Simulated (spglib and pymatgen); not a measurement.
Space group P2₁/c (No. 14); a = 6.5814 Å, b = 6.7506 Å, c = 11.4232 Å, α = γ = 90.00°, β = 124.91°

```json
[
 {"atom": "K", "site": "2d", "symmetry": "-1", "x": "0.5000", "y": "0.0000", "z": "0.5000"},
 {"atom": "Rb", "site": "4e", "symmetry": "1", "x": "0.7373", "y": "0.0438", "z": "0.2481"},
 {"atom": "Y", "site": "2a", "symmetry": "-1", "x": "0.0000", "y": "0.0000", "z": "0.0000"},
 {"atom": "F", "site": "4e", "symmetry": "1", "x": "0.2306", "y": "0.2671", "z": "0.0538"},
 {"atom": "F", "site": "4e", "symmetry": "1", "x": "0.3121", "y": "0.8181", "z": "0.0411"},
 {"atom": "F", "site": "4e", "symmetry": "1", "x": "0.1353", "y": "0.9612", "z": "0.2249"}
]
```

Question: Generate every atomic position in the conventional cell.

Answer: 20 atoms, in fractional coordinates:

```csv
atom,x,y,z
K,0.5000,0.0000,0.5000
K,0.5000,0.5000,0.0000
Rb,0.2627,0.5438,0.2519
Rb,0.2627,0.9562,0.7519
Rb,0.7373,0.0438,0.2481
Rb,0.7373,0.4562,0.7481
Y,0.0000,0.0000,0.0000
Y,0.0000,0.5000,0.5000
F,0.2306,0.2329,0.5538
F,0.2306,0.2671,0.0538
F,0.7694,0.7329,0.9462
F,0.7694,0.7671,0.4462
F,0.3121,0.6819,0.5411
F,0.3121,0.8181,0.0411
F,0.6879,0.1819,0.9589
F,0.6879,0.3181,0.4589
F,0.1353,0.5388,0.7249
F,0.1353,0.9612,0.2249
F,0.8647,0.0388,0.7751
F,0.8647,0.4612,0.2751
```

Coordinates from mp-7012 of the Materials Project (computed, not measured). Worked out with spglib and pymatgen to 0.01 Å.
